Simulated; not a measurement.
## A series of runs on CoO (P1, 4 atoms in the cell)

```yaml
crystal:
  lattice:
    - [4.26000, 2.13000, 2.13000]
    - [2.13000, 4.26000, 2.13000]
    - [2.13000, 2.13000, 4.26000]
  atoms:
    - { symbol: Co, position: [0.00545, 0.99826, 0.99486], spin: 3.0 }
    - { symbol: Co, position: [0.50418, 0.49285, 0.50456], spin: -3.0 }
    - { symbol: O, position: [0.24680, 0.26059, 0.24451] }
    - { symbol: O, position: [0.74357, 0.74831, 0.75607] }
```
(The spins are starting values, not results.)

Base run A: PBE, self-consistent single point.

Its settings: kpoints.mp_grid.grid = 5 5 5; hamiltonian.xc = pbe; hamiltonian.pseudopotentials = {kind: paw} (the program's default PAW files); magnetization.spin_polarized = true; scf.occupations.method = gaussian; scf.occupations.width = 0.0007 Ry.

The starting cell has typed, rounded lattice constants, without a prior relaxation at this level. Its atoms were displaced at random from the sites of space group no. 225. The magnetic order is the one reached from the typed start; others were not searched systematically. In the base run, with a pressure of about -4 GPa the cell is away from its equilibrium volume at this level. The program's pressure includes its estimate of the finite-basis (Pulay) stress. Without a gap this mesh is coarse (it stands for a supercell whose shortest vector is 15 Å).

ΔF is the free energy per atom less that of run A. 

```json
[
 {"run": "A", "scf.mixing.algorithm, scf.mixing.beta": "default (the program chose MSR1), default", "ΔF (meV/atom)": "0.00", "pressure (GPa)": "-4.22", "largest force (eV/Å)": "0.205", "iterations": "18"},
 {"run": "B", "scf.mixing.algorithm, scf.mixing.beta": "broyden, 0.02", "ΔF (meV/atom)": "0.00", "pressure (GPa)": "-4.22", "largest force (eV/Å)": "0.205", "iterations": "54"},
 {"run": "C", "scf.mixing.algorithm, scf.mixing.beta": "broyden, 0.05", "ΔF (meV/atom)": "0.00", "pressure (GPa)": "-4.22", "largest force (eV/Å)": "0.205", "iterations": "42"},
 {"run": "D", "scf.mixing.algorithm, scf.mixing.beta": "broyden, 0.1", "ΔF (meV/atom)": "0.00", "pressure (GPa)": "-4.22", "largest force (eV/Å)": "0.205", "iterations": "36"},
 {"run": "E", "scf.mixing.algorithm, scf.mixing.beta": "broyden, 0.2", "ΔF (meV/atom)": "0.00", "pressure (GPa)": "-4.22", "largest force (eV/Å)": "0.205", "iterations": "27"},
 {"run": "F", "scf.mixing.algorithm, scf.mixing.beta": "broyden, 0.3", "ΔF (meV/atom)": "0.00", "pressure (GPa)": "-4.22", "largest force (eV/Å)": "0.205", "iterations": "20"},
 {"run": "G", "scf.mixing.algorithm, scf.mixing.beta": "broyden, 0.5", "ΔF (meV/atom)": "0.00", "pressure (GPa)": "-4.22", "largest force (eV/Å)": "0.205", "iterations": "20"},
 {"run": "H", "scf.mixing.algorithm, scf.mixing.beta": "broyden, 0.7", "ΔF (meV/atom)": "0.00", "pressure (GPa)": "-4.22", "largest force (eV/Å)": "0.205", "iterations": "18"},
 {"run": "I", "scf.mixing.algorithm, scf.mixing.beta": "broyden, 0.9", "ΔF (meV/atom)": "0.00", "pressure (GPa)": "-4.22", "largest force (eV/Å)": "0.205", "iterations": "15"},
 {"run": "J", "scf.mixing.algorithm, scf.mixing.beta": "broyden, 1", "ΔF (meV/atom)": "0.00", "pressure (GPa)": "-4.22", "largest force (eV/Å)": "0.205", "iterations": "18"}
]
```

Runs B, C, D, E, F, G, H, I, J ended on the same solution as A (within 1 meV/atom and 0.1 μB a site). The fewest iterations to that state were 15 (I); the most were 54.

Keys are those of the program.
